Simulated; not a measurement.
# The stack of 2H-WSSe under 2H-MoSSe, shifted by a third of the diagonal between two gates

Aim: screening and gap of the neutral stack of 2H-WSSe under 2H-MoSSe, shifted by a third of the diagonal between oppositely charged gates.

Main program and level: unnamed code; plane-wave DFT, PBE-D3(BJ), built-in PAW, in the first sound run; inputs show where later runs differ.

## 1. Set-up

The cell holds 6 atoms: 2 Se, 1 W, 2 S and 1 Mo. Cell: a = 3.250 Å, b = 3.250 Å, c = 51.048 Å, α = 90.0°, β = 90.0°, γ = 120.0°. Regions: layer 1: 2H-WSSe, 3 atoms (1 Se, 1 W and 1 S); layer 2: 2H-MoSSe, 3 atoms (1 Se, 1 Mo and 1 S). Vacuum lies along c.

## 2. Relaxing the slab

The starting cell is a guess, so the in-plane lattice and the atoms are relaxed first, with the slab cut off from its images along the normal.

File input.yaml:

```yaml
crystal:
  lattice:
    - [3.25, 0.0, 0.0]
    - [-1.625, 2.8145825623, 0.0]
    - [0.0, 0.0, 51.0478841844]
  atoms:
    - { symbol: Se, position: [0.3333333333, 0.6666666667, 0.4015837351] }
    - { symbol: W, position: [0.0, 0.0, 0.4390136886] }
    - { symbol: S, position: [0.3333333333, 0.6666666667, 0.4722000371] }
    - { symbol: Se, position: [0.6666666667, 0.3333333333, 0.5319478611] }
    - { symbol: Mo, position: [0.3333333333, 0.6666666667, 0.5673739223] }
    - { symbol: S, position: [0.6666666667, 0.3333333333, 0.5984162649] }
  periodic: [true, true, false]
kpoints:
  mp_grid: { grid: [12, 12, 1] }
hamiltonian:
  xc: pbe
  dispersion: d3bj
scf:
  occupations: { method: fermi_dirac, width: 0.05 }
  convergence: { dr2_threshold: 1.0e-09 }
relax:
  f_tol: 0.004
  max_steps: 90
  cell: {}
output:
  write_potential: true
  write_density: true
  volumetric_format: npy
```

On the command line:

```
> dft run input.yaml --threads 4 --pin off --max-ram 6144MiB --backend cpu --events-out ev --progress --plain --runs-dir out
```

Numbers of over 12 decimals in the logs are rounded to 6 here.

The program printed:

```text
Warning: relax.cell: scf.convergence.dr2_threshold = 1e-9 eV is looser than the 1.49284308522e-10 eV advised for a relaxation that steers and ends on the stress (1e-10 eV for each atom of the cell: 6, times the square of relax.cell.stress_2d_tol = 0.05 N/m over 20.0 Å (the atoms' height at the walk's start and 5 Å past either face), 2.494e-2 GPa, over a crystal's default 0.05). What an SCF threshold leaves in a stress goes as its square root, and in the free energy as the threshold itself, and one threshold admits the most on a small cell: [figures from the program's tests cut] Set scf.convergence.dr2_threshold to 1.49284308522e-10 eV or tighter. [rest of the remark cut]
Engine: dft, x86_64-unknown-linux-gnu
Pseudopotentials: kind: paw
Pseudopotential: Se, paw, valence charge 16, recommended cutoff 420 eV (normal), Se.paw
Pseudopotential: W, paw, valence charge 14, recommended cutoff 420 eV (normal), W.paw
Pseudopotential: S, paw, valence charge 6, recommended cutoff 420 eV (normal), S.paw
Pseudopotential: Mo, paw, valence charge 14, recommended cutoff 420 eV (normal), Mo.paw
Functional definition: PBE
  parameter kappa = 0.804
  parameter beta = 0.066725
  exchange = pbe_x(kappa = kappa, mu = beta*pi^2/3)
  correlation = pbe_c(beta = beta)
Crystal: 6 atoms, lattice volume = 466.955 Å³
Basis set: ecut = 420 eV, 9315 PW (Γ), exchange–correlation on 48×48×720 points (8 copies of the dense FFT grid, shifted against one another)
Bands: 44, of which v1, the nominal top of the filled ones, is band 36 counted from 1 (35 counted from 0)
Symmetry: 6 space group operations
Space group: P3m1 (ITA 156), of the structure as read, at distance tolerance 7.8e-5 Å
k-points: 19 of 144 (time reversal used)
Non-local potential: Se, projectors of the file, l = 0: 2, l = 1: 2, l = 2: 3, l = 3: 1
Non-local potential: W, projectors of the file, l = 0: 3, l = 1: 2, l = 2: 2, l = 3: 1
Non-local potential: S, projectors of the file, l = 0: 2, l = 1: 2, l = 2: 2
Non-local potential: Mo, projectors of the file, l = 0: 3, l = 1: 2, l = 2: 2, l = 3: 1
PAW form: soft (Blöchl's): semilocal exchange-correlation on the pseudo side does not see the compensation charge
PAW one-centre angular grid: Se, 590 points (default); XC on 64 Gauss nodes
PAW one-centre angular grid: W, 590 points (default); XC on 64 Gauss nodes
PAW one-centre angular grid: S, 110 points (default); XC on 64 Gauss nodes
PAW one-centre angular grid: Mo, 590 points (default); XC on 64 Gauss nodes
Initial density: superposition of atomic densities (neutral atoms: chi_scale 0, normalization atom), corrected by the library's trained network
Initial wavefunctions: pseudopotential atomic-orbital guess
Functional: x = pbe(κ = 0.804, μ = 0.219515), c = pbe(β = 0.066725)
SCF iter   1: F=—  HF=-28089.095134 eV  |F-HF|=—  |Δ(HF+E_count)|=         —  Δρ=3.27e-3  dr2=3.09e-1  ethr=1.77e-3  ⟨swp⟩=15.9  Hψ=5241  notcnv=0
preconditioner: auto → Resta (q_TF=auto, 1.998 Å⁻¹)  ε∞=2.8  [insulator: Δε(μ)=0.654 eV  Ē_g=7.665 eV  σ=0.050 eV  W_gap=1.00  n_scr=32 (ndim 8)  ℏωp=10.3 eV  f_vac=0.731  D(μ)=0.00/eV (n_scr^D=0)  ε∞_Penn≈2.8  vacuum switching on, ρ_ref=4.3e-3 e/Å³]
SCF iter   2: F=—  HF=-28089.153450 eV  |F-HF|=—  |Δ(HF+E_count)|=   5.83e-2  Δρ=4.26e-3  dr2=1.01e0  ethr=4.29e-4  ⟨swp⟩=4.1  Hψ=1621  notcnv=0  defer=37  recentre
SCF iter   3: F=—  HF=-28089.083263 eV  |F-HF|=—  |Δ(HF+E_count)|=   7.02e-2  Δρ=1.69e-3  dr2=1.58e-2  ethr=4.29e-4  ⟨swp⟩=3.7  Hψ=1644  notcnv=0  defer=40
SCF iter   4: F=—  HF=-28089.090146 eV  |F-HF|=—  |Δ(HF+E_count)|=   6.88e-3  Δρ=6.48e-4  dr2=1.04e-2  ethr=2.20e-5  ⟨swp⟩=3.7  Hψ=1993  notcnv=0  defer=37
SCF iter   5: F=—  HF=-28089.089144 eV  |F-HF|=—  |Δ(HF+E_count)|=   1.00e-3  Δρ=2.02e-4  dr2=7.96e-4  ethr=1.44e-5  ⟨swp⟩=2.8  Hψ=1113  notcnv=0  defer=37
SCF iter   6: F=—  HF=-28089.089030 eV  |F-HF|=—  |Δ(HF+E_count)|=   1.14e-4  Δρ=1.32e-4  dr2=1.49e-4  ethr=1.11e-6  ⟨swp⟩=3.3  Hψ=1447  notcnv=0  defer=37
SCF iter   7: F=—  HF=-28089.089068 eV  |F-HF|=—  |Δ(HF+E_count)|=   3.86e-5  Δρ=1.52e-4  dr2=6.01e-4  ethr=2.07e-7  ⟨swp⟩=3.2  Hψ=1727  notcnv=0  defer=37  recentre
SCF iter   8: F=—  HF=-28089.089011 eV  |F-HF|=—  |Δ(HF+E_count)|=   5.74e-5  Δρ=2.80e-5  dr2=9.83e-6  ethr=2.07e-7  ⟨swp⟩=2.9  Hψ=1343  notcnv=0  defer=37
SCF iter   9: F=—  HF=-28089.089007 eV  |F-HF|=—  |Δ(HF+E_count)|=   3.70e-6  Δρ=2.85e-5  dr2=1.22e-5  ethr=1.37e-8  ⟨swp⟩=3.5  Hψ=1844  notcnv=0  defer=37
SCF iter  10: F=—  HF=-28089.089012 eV  |F-HF|=—  |Δ(HF+E_count)|=   4.81e-6  Δρ=9.05e-6  dr2=1.71e-6  ethr=1.37e-8  ⟨swp⟩=2.8  Hψ=1150  notcnv=0  defer=37
SCF iter  11: F=—  HF=-28089.088880 eV  |F-HF|=—  |Δ(HF+E_count)|=   1.33e-4  Δρ=3.18e-6  dr2=1.77e-7  ethr=2.38e-9  ⟨swp⟩=2.9  Hψ=1585  notcnv=0  defer=37
SCF iter  12: F=—  HF=-28089.088880 eV  |F-HF|=—  |Δ(HF+E_count)|=   6.01e-8  Δρ=1.31e-6  dr2=3.59e-8  ethr=2.46e-10  ⟨swp⟩=3.1  Hψ=1286  notcnv=0  defer=37
SCF iter  13: F=—  HF=-28089.088880 eV  |F-HF|=—  |Δ(HF+E_count)|=   1.23e-8  Δρ=6.30e-7  dr2=1.26e-8  ethr=4.98e-11  ⟨swp⟩=3.0  Hψ=1627  notcnv=0  defer=37
SCF iter  14: F=—  HF=-28089.088880 eV  |F-HF|=—  |Δ(HF+E_count)|=   3.39e-9  Δρ=2.21e-7  dr2=1.51e-9  ethr=1.76e-11  ⟨swp⟩=2.9  Hψ=1147  notcnv=0  defer=37
SCF iter  15: F=—  HF=-28089.088880 eV  |F-HF|=—  |Δ(HF+E_count)|=   1.62e-9  Δρ=2.14e-7  dr2=2.19e-9  ethr=1.39e-12  ⟨swp⟩=12.5  Hψ=6299  notcnv=0
SCF iter  16: F=-28089.088880 eV  HF=-28089.088880 eV  |F-HF|=5.24e-10  |Δ(HF+E_count)|=  5.09e-11  Δρ=8.71e-8  dr2=2.88e-10  ethr=1.39e-12  ⟨swp⟩=8.7  Hψ=5107  notcnv=0
SCF 1 converged in 16 iterations: F = -28089.088880 eV  dr2 = 2.88e-10
  greatest PAW one-centre occupation: 1.000 electrons in one spin orbital (limit 2), on the Se atom at site 3 (counted from 0), in its partial waves of l = 2
relax step   1: F+E_penalty+E_count = -28089.08887960 eV  Δ(F+E_penalty+E_count) = +0.000e0 eV  max|allowed force component| = 2.702e0 eV/Å  Δτ_max = 0.0000 Å  P = -10.733 N/m  Ω = 466.955 Å³  fix = [c, alpha, beta]  reactions: c +0.000 N/m  (16 SCF iters, accepted)
Crystal: 6 atoms, lattice volume = 461.691 Å³
Basis set: ecut = 420 eV, 9219 PW (Γ), exchange–correlation on 48×48×720 points (8 copies of the dense FFT grid, shifted against one another)
Initial density: handed on by an earlier stage of this run
Initial wavefunctions: those handed on with the density
iter 1 solved again at ethr=3.90e-4 eV; its pass at ethr=3.10e-3 eV (dr2=2.81e-1 eV) is discarded
SCF iter   1: F=—  HF=-28089.774523 eV  |F-HF|=—  |Δ(HF+E_count)|=         —  Δρ=5.80e-3  dr2=2.87e-1  ethr=3.90e-4  ⟨swp⟩=2.0  Hψ=5393  notcnv=0
[...]
SCF iter   4: F=—  HF=-28089.765429 eV  |F-HF|=—  |Δ(HF+E_count)|=   1.66e-2  Δρ=7.17e-4  dr2=6.78e-3  ethr=3.18e-4  ⟨swp⟩=2.3  Hψ=1204  notcnv=0  defer=42
SCF iter   5: F=—  HF=-28089.767907 eV  |F-HF|=—  |Δ(HF+E_count)|=   2.48e-3  Δρ=7.62e-4  dr2=3.42e-3  ethr=9.41e-6  ⟨swp⟩=2.5  Hψ=1512  notcnv=0  defer=42
SCF iter   6: F=—  HF=-28089.768340 eV  |F-HF|=—  |Δ(HF+E_count)|=   4.33e-4  Δρ=6.67e-4  dr2=6.51e-3  ethr=4.75e-6  ⟨swp⟩=3.1  Hψ=1543  notcnv=0  defer=42
SCF iter   7: F=—  HF=-28089.767812 eV  |F-HF|=—  |Δ(HF+E_count)|=   5.27e-4  Δρ=4.94e-4  dr2=1.34e-3  ethr=4.75e-6  ⟨swp⟩=2.8  Hψ=1214  notcnv=0  defer=42
SCF iter   8: F=—  HF=-28089.767283 eV  |F-HF|=—  |Δ(HF+E_count)|=   5.30e-4  Δρ=6.19e-5  dr2=3.05e-5  ethr=1.87e-6  ⟨swp⟩=3.0  Hψ=1510  notcnv=0  defer=42
SCF iter   9: F=—  HF=-28089.767292 eV  |F-HF|=—  |Δ(HF+E_count)|=   8.99e-6  Δρ=4.30e-5  dr2=2.06e-5  ethr=4.24e-8  ⟨swp⟩=3.5  Hψ=1806  notcnv=0  defer=42
SCF iter  10: F=—  HF=-28089.767289 eV  |F-HF|=—  |Δ(HF+E_count)|=   2.80e-6  Δρ=1.01e-5  dr2=1.31e-6  ethr=2.86e-8  ⟨swp⟩=2.9  Hψ=1201  notcnv=0  defer=42
SCF iter  11: F=—  HF=-28089.767159 eV  |F-HF|=—  |Δ(HF+E_count)|=   1.30e-4  Δρ=3.60e-6  dr2=9.02e-8  ethr=1.81e-9  ⟨swp⟩=3.7  Hψ=1925  notcnv=0  defer=42
SCF iter  12: F=—  HF=-28089.767159 eV  |F-HF|=—  |Δ(HF+E_count)|=   5.37e-8  Δρ=1.65e-6  dr2=2.69e-8  ethr=1.25e-10  ⟨swp⟩=3.7  Hψ=1759  notcnv=0  defer=42
SCF iter  13: F=—  HF=-28089.767159 eV  |F-HF|=—  |Δ(HF+E_count)|=   1.82e-8  Δρ=6.89e-7  dr2=1.28e-8  ethr=3.74e-11  ⟨swp⟩=2.8  Hψ=1277  notcnv=0  defer=42
SCF iter  14: F=-28089.767159 eV  HF=-28089.767159 eV  |F-HF|=1.92e-9  |Δ(HF+E_count)|=   3.57e-9  Δρ=2.39e-7  dr2=2.90e-10  ethr=1.39e-12  ⟨swp⟩=12.4  Hψ=7649  notcnv=0
SCF 3 converged in 14 iterations: F = -28089.767159 eV  dr2 = 2.90e-10
relax step   3: F+E_penalty+E_count = -28089.76715874 eV  Δ(F+E_penalty+E_count) = -4.112e-2 eV  max|allowed force component| = 9.401e-2 eV/Å  Δτ_max = 0.1944 Å  P = +0.517 N/m  Ω = 455.810 Å³  energy of the carried Pulay correction = +3.634e-4 eV  fix = [c, alpha, beta]  reactions: c +0.000 N/m  (14 SCF iters, accepted)
[...]
relax step   4: F+E_penalty+E_count = -28089.76860997 eV  Δ(F+E_penalty+E_count) = -1.451e-3 eV  max|allowed force component| = 2.210e-2 eV/Å  Δτ_max = 0.0122 Å  P = -0.104 N/m  Ω = 458.297 Å³  energy of the carried Pulay correction = +2.816e-4 eV  fix = [c, alpha, beta]  reactions: c -0.000 N/m  (10 SCF iters, accepted)
[...]
relax step   5: F+E_penalty+E_count = -28089.76868455 eV  Δ(F+E_penalty+E_count) = -7.458e-5 eV  max|allowed force component| = 3.920e-3 eV/Å  Δτ_max = 0.0044 Å  P = -0.009 N/m  Ω = 457.978 Å³  energy of the carried Pulay correction = +2.920e-4 eV  fix = [c, alpha, beta]  reactions: c -0.000 N/m  (10 SCF iters, accepted)
Initial wavefunctions: pseudopotential atomic-orbital guess (no wavefunctions were taken with the density)
iter 1 solved again at ethr=8.63e-8 eV; its pass at ethr=3.10e-3 eV (dr2=6.21e-5 eV) is discarded
SCF iter   1: F=—  HF=-28089.768474 eV  |F-HF|=—  |Δ(HF+E_count)|=         —  Δρ=1.46e-5  dr2=1.43e-7  ethr=8.63e-8  ⟨swp⟩=6.6  Hψ=9910  notcnv=0
preconditioner: auto → Resta (q_TF=auto, 2.004 Å⁻¹)  ε∞=2.6  [insulator: Δε(μ)=1.106 eV  Ē_g=8.269 eV  σ=0.050 eV  W_gap=1.00  n_scr=32 (ndim 8)  ℏωp=10.4 eV  f_vac=0.743  D(μ)=0.00/eV (n_scr^D=0)  ε∞_Penn≈2.6  vacuum switching on, ρ_ref=5.0e-3 e/Å³]
SCF iter   2: F=—  HF=-28089.768350 eV  |F-HF|=—  |Δ(HF+E_count)|=   1.24e-4  Δρ=7.46e-6  dr2=3.57e-8  ethr=1.99e-10  ⟨swp⟩=4.7  Hψ=2484  notcnv=0
SCF iter   3: F=—  HF=-28089.768350 eV  |F-HF|=—  |Δ(HF+E_count)|=   2.63e-8  Δρ=1.25e-6  dr2=5.43e-9  ethr=4.96e-11  ⟨swp⟩=2.9  Hψ=1675  notcnv=0
SCF iter   4: F=—  HF=-28089.768350 eV  |F-HF|=—  |Δ(HF+E_count)|=   1.15e-9  Δρ=6.24e-7  dr2=8.17e-9  ethr=7.54e-12  ⟨swp⟩=4.2  Hψ=2163  notcnv=0
SCF iter   5: F=-28089.768350 eV  HF=-28089.768350 eV  |F-HF|=1.31e-10  |Δ(HF+E_count)|=  6.98e-10  Δρ=2.83e-7  dr2=8.56e-10  ethr=1.39e-12  ⟨swp⟩=15.7  Hψ=7200  notcnv=0
SCF 6 converged in 5 iterations: F = -28089.768350 eV  dr2 = 8.56e-10
relax step   6: F+E_penalty+E_count = -28089.76834961 eV  Δ(F+E_penalty+E_count) = +3.349e-4 eV  max|allowed force component| = 3.873e-3 eV/Å  Δτ_max = 0.0000 Å  P = -0.005 N/m  Ω = 457.978 Å³  fix = [c, alpha, beta]  reactions: c -0.000 N/m  stress off target by 4.60e-3 N/m on what of the cell is left free  SCF on the basis re-selected at this cell (its energy is not comparable with the rows above)  (5 SCF iters)
basis re-selected at this cell: Δ(F+E_penalty+E_count) = +3.349e-4 eV, ΔP = +0.004 N/m vs the last step (what re-selecting the basis moved, of the pressure what is left beyond the Pulay correction that the steps carried, after the strain that the cell walked since its last selection, with what the two solves' SCF thresholds leave and, on support functions, any second-order correction that the steps lacked; it is no m [...]
SCF converged after 5 iterations
Free energy (F): -28089.768350 eV
Harris-Foulkes:  -28089.768350 eV  (|F-HF|=1.31e-10)
Internal energy: -28089.768349 eV  (E = F + TS)
E sigma→0 (E₀):  -28089.768349 eV
Entropy (-TS):   -0.000001 eV (-0.000 meV/atom)
Fermi energy:    -4.571622 eV
--- Per-component energies (eV) ---
  E_band       = -2239.998662
  E_kinetic    = 1346.460317
  E_local      = -472842.785457  (includes V_loc(G=0)·N_el)
  E_nonlocal   = -990.800460
  E_hartree    = 235465.272290
  E_xc         = -855.370540
  E_vxc        = -842.205723  (∫ρ·V_xc dr)
  E_paw        = -16787.054750  (= ΣΔE_a)
  E_vpaw       = 158.785623  (= ΣTr[D̂ρ^β])
  E_aug_tail   = -0.001220  (compensation charges beyond the density's cutoff)
  E_ewald      = 226576.858315
  E_disp       = -2.346844  (pairwise vdW)
  E_smearing   = -0.000001  (= −TS)
  E_closure    = -0.000000  (closes the sum)
  Σ components = -28089.768350   (vs F -28089.768350, Δ=0.00e0)
--- Forces (eV/Å), atoms counted from 1 ---
  atom   1  Se     0.00000000     0.00000000    -0.00348156
  atom   2  W      0.00000000     0.00000000     0.00359171
  atom   3  S     -0.00000000     0.00000000     0.00024896
  atom   4  Se     0.00000000     0.00000000     0.00186974
  atom   5  Mo     0.00000000     0.00000000     0.00164707
  atom   6  S      0.00000000     0.00000000    -0.00387195
  max |Σ_I F_I| component: 3.95e-6 eV/Å
--- 2D stress c σ (N/m, compression-positive) ---
       -0.004599       0.000000       0.000000
        0.000000      -0.004599       0.000000
        0.000000       0.000000      -0.000000
  P = ½ c Tr σ = -0.0046 N/m
--- Band table (eV; the first three rows and the last of 19) ---
  k-point 0: bands = [... 32 lower, -6.4814, -6.4814, -5.6771, -5.0803, -2.7711, -2.7711, -2.4906, -2.4906, ... 4 higher]
  k-point 1: bands = [... 32 lower, -6.6201, -6.4661, -5.6561, -5.2216, -2.9230, -2.8160, -2.7266, -2.6126, ... 4 higher]
  k-point 2: bands = [... 32 lower, -6.8545, -6.5401, -5.8872, -5.5912, -3.5152, -3.1093, -2.9669, -2.7263, ... 4 higher]
  k-point 18: bands = [... 32 lower, -7.9136, -7.5166, -5.7060, -5.3324, -3.8942, -3.6599, -2.7584, -2.5657, ... 4 higher]
  the weakly bound empty levels are not read free of the cell's end (no_gap_told)
--- Relaxed structure (5 steps of the walk, 5 accepted, 1 SCFs on fresh bases) ---
  F+E_penalty+E_count = -28089.76834961 eV   max|allowed force component| = 3.873e-3 eV/Å   (the final SCF, on the basis selected at the relaxed cell)
  cell:  # Å, volume = 457.9781 Å³
    - [3.218609, 0, 0]
    - [-1.609304, 2.787397, 0]
    - [0, 0, 51.0478841844]
  atoms:
    - { symbol: Se, position: [0.333333, 0.666667, 0.408572] }
    - { symbol: W, position: [-1.8503717076816678e-17, -3.392348130790114e-17, 0.442245] }
    - { symbol: S, position: [0.333333, 0.666667, 0.472414] }
    - { symbol: Se, position: [0.666667, 0.333333, 0.530142] }
    - { symbol: Mo, position: [0.333333, 0.666667, 0.563571] }
    - { symbol: S, position: [0.666667, 0.333333, 0.593591] }
```

The job ended after 65 s (4 threads of Intel Xeon Platinum 8375C at 2.90GHz (Ice Lake), shared host; peak memory 1.1 GiB).

The steps of the relaxation:

| step | energy less that of the first step (eV) | largest force component (eV/Å) | volume (Å³) |
| --- | --- | --- | --- |
| 1 | 0.0000 | 2.7016 | 466.96 |
| 2 | -0.6372 | 0.8892 | 461.69 |
| 3 | -0.6783 | 0.0940 | 455.81 |
| 4 | -0.6797 | 0.0221 | 458.30 |
| 5 | -0.6798 | 0.0039 | 457.98 |
| 6* | -0.6795 | 0.0039 | 457.98 |

Relaxation steps marked * repeat the geometry before them on a plane-wave basis chosen anew for their cell, so energy and pressure can jump there.

The run keeps the 6 symmetry operations that it works with, so distortions that break them were not tested.

| cell as run | before | after | change |
| --- | --- | --- | --- |
| a (Å) | 3.250 | 3.219 | -1.0 % |
| b (Å) | 3.250 | 3.219 | -1.0 % |

The atoms that moved most (Å, along periodic axes as changes of fractional coordinates times the final cell, across vacuum about the mean position):

| atom | dx | dy | dz | length |
| --- | --- | --- | --- | --- |
| Se1 | 0.000 | 0.000 | 0.357 | 0.357 |
| S6 | 0.000 | 0.000 | -0.246 | 0.246 |
| Mo5 | 0.000 | 0.000 | -0.194 | 0.194 |
| W2 | 0.000 | 0.000 | 0.165 | 0.165 |
| Se4 | 0.000 | 0.000 | -0.092 | 0.092 |
| S3 | 0.000 | 0.000 | 0.011 | 0.011 |

The relaxed structure:

```cif
data_structure
_symmetry_space_group_name_H-M 'P 1'
_symmetry_Int_Tables_number 1
_cell_length_a 3.2186
_cell_length_b 3.2186
_cell_length_c 51.0479
_cell_angle_alpha 90.000
_cell_angle_beta 90.000
_cell_angle_gamma 120.000
_cell_volume 457.98
loop_
_atom_site_label
_atom_site_type_symbol
_atom_site_fract_x
_atom_site_fract_y
_atom_site_fract_z
_atom_site_occupancy
Se1 Se 0.33333 0.66667 0.40857 1
W2 W 0.00000 0.00000 0.44224 1
S3 S 0.33333 0.66667 0.47241 1
Se4 Se 0.66667 0.33333 0.53014 1
Mo5 Mo 0.33333 0.66667 0.56357 1
S6 S 0.66667 0.33333 0.59359 1
```

The lattice constant a goes from 3.250 to 3.219 Å.

(Continued in part 2 of 3.)

[Logs are printed without paths, hosts, clocks, repeated set-up lines and the standing remarks that a program may print on its own settings, such as how far it seeks lower states.]

[Hosts, paths, dates, database ids (printed as entryN), source tags and the programs' standing remarks are cut or masked in the printed files.]

[Maps of the electrostatic potential energy from the program leave out the sawtooth potential of an applied field or a dipole correction, so their vacuum need not be flat; planar profiles and work functions include it.]
